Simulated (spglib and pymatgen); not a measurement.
This cell was written in a non-standard basis with a shifted origin.

```xyz
10
Lattice="4.6609 4.6609 9.3219 4.6609 4.6609 0.0000 0.0000 4.6609 4.6609" Properties=species:S:1:pos:R:3 pbc="T T T"
F      4.4106     6.6982     8.6946
F      1.7800     2.0373     1.4030
F      6.4409     6.6982     6.6643
F      6.4409     8.7285     8.6946
F      1.7800     4.6679     4.0337
F      3.8103     6.6982     4.0337
Rb     4.1104     4.3677     6.3641
Rb     4.1104     4.3677     1.7032
Ru     6.4409     6.6982     8.6946
Tl     6.4409     6.6982     4.0337
```

Q: What is the symmetry of this crystal? Give space group, standard cell and sites.

A: Cubic, point group m-3m, Pearson symbol cF40; the primitive cell holds 10 atoms. Sites, in one of the equivalent choices of origin:

Space group Fm-3m (No. 225); a = b = c = 9.322 Å, α = β = γ = 90.00°

```tsv
atom	site	symmetry	x	y	z
Rb	8c	-43m	0.2500	0.2500	0.2500
Tl	4b	m-3m	0.5000	0.5000	0.5000
Ru	4a	m-3m	0.0000	0.0000	0.0000
F	24e	4m.m	0.0000	0.0000	0.2178
```

Coordinates from mp-1113854 of the Materials Project (computed, not measured). Analysis: spglib and pymatgen, 0.01 Å.
